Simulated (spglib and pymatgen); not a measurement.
# Na₅SrNbAs₄: one structure

```cif
data_As16Na20Nb4Sr4
_chemical_formula_sum 'Na20 Sr4 Nb4 As16'
_space_group_name_H-M_alt 'Cc'
_space_group_IT_number 9
_space_group_name_Hall 'C -2yc'
_cell_length_a 9.59883
_cell_length_b 16.66179
_cell_length_c 7.55924
_cell_angle_alpha 90.000
_cell_angle_beta 90.035
_cell_angle_gamma 90.000
loop_
_atom_site_label
_atom_site_type_symbol
_atom_site_symmetry_multiplicity
_atom_site_Wyckoff_symbol
_atom_site_fract_x
_atom_site_fract_y
_atom_site_fract_z
_atom_site_occupancy
Na1 Na 4 a 0.49780 0.02920 0.61570 1
Na2 Na 4 a 0.29330 0.23460 0.61570 1
Na3 Na 4 a 0.00360 0.14210 0.78350 1
Na4 Na 4 a 0.21740 0.06900 0.28780 1
Na5 Na 4 a 0.28390 0.57120 0.28000 1
Sr1 Sr 4 a 0.20450 0.26430 0.11070 1
Nb1 Nb 4 a 0.00230 0.66500 0.00050 1
As1 As 4 a 0.49840 0.16800 0.33110 1
As2 As 4 a 0.49880 0.69100 0.39620 1
As3 As 4 a 0.21500 0.40450 0.39350 1
As4 As 4 a 0.28490 0.09640 0.89940 1
```

Task: List the strongest reflections for neutron radiation (λ = 1.5401 Å).

Result: Simulated powder pattern, neutron, λ = 1.5401 Å (kinematic, ideal powder, no thermal factors, coherent scattering alone; the 30 strongest lines at most, above 1 %, up to 2θ = 90°):

```tsv
2θ (°)	I/Imax (%)	hkl
10.61	29	(020)
10.62	27	(110)
15.83	18	(111)
30.73	31	(151)+(-1 5 1)
30.75	15	(-2 4 1)
30.75	16	(241)
30.77	17	(-3 1 1)
30.79	20	(311)
31.94	43	(042)
31.95	45	(-2 2 2)
31.97	42	(222)
34.37	21	(061)
34.41	21	(-3 3 1)
34.42	15	(331)
37.24	26	(023)+(-1 1 3)
37.25	17	(113)
37.37	100	(260)
37.43	50	(400)
41.85	22	(043)
41.86	25	(-2 2 3)
41.88	24	(223)
56.58	13	(-5 5 1)
56.59	14	(551)
57.44	16	(390)
60.78	32	(-3 7 3)+(283)
60.83	13	(-5 1 3)
65.62	31	(045)+(-2 2 5)
65.65	14	(225)
71.78	25	(2 12 1)+(-2 12 1)
88.67	14	(790)
```

Structure: Materials Project mp-1220796, relaxed with DFT. By spglib and pymatgen, symprec 0.01 Å.
